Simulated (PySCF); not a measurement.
Gas-phase reaction: 4 Si2H5 + C4H8 (trans-2-butene) ⇌ 2 (CH3)2SiH2 + 6 SiH2

Energies from PySCF, thermal terms from the rigid-rotor harmonic-oscillator model, ideal gas at 1 bar. † marks an energy on the PBE0/def2-TZVP geometry and frequencies. CCSD(T) freezes the core. Open shells (unrestricted): Si2H5 (multiplicity 2); the rest are closed-shell singlets. Si2H5: computed as isolated molecules; such fragments, hydroxides, amides, oligomers or adducts are transient or little studied in the gas. CCSD(T) isn't extrapolated to the basis-set limit.

HF/def2-TZVP† gives ΔH°(298 K) = 610 kJ.

What do r2SCAN/def2-TZVP†, PBE0/def2-QZVP†, CCSD(T)/def2-SVP† give?

r2SCAN/def2-TZVP†: 719 kJ; PBE0/def2-QZVP†: 649 kJ; CCSD(T)/def2-SVP†: 531 kJ. For scale, ΔH°(298 K) is 610 kJ at this level, 480 kJ at ωB97M-V/def2-TZVP†, and runs from 480 to 719 kJ over the 19 levels computed.
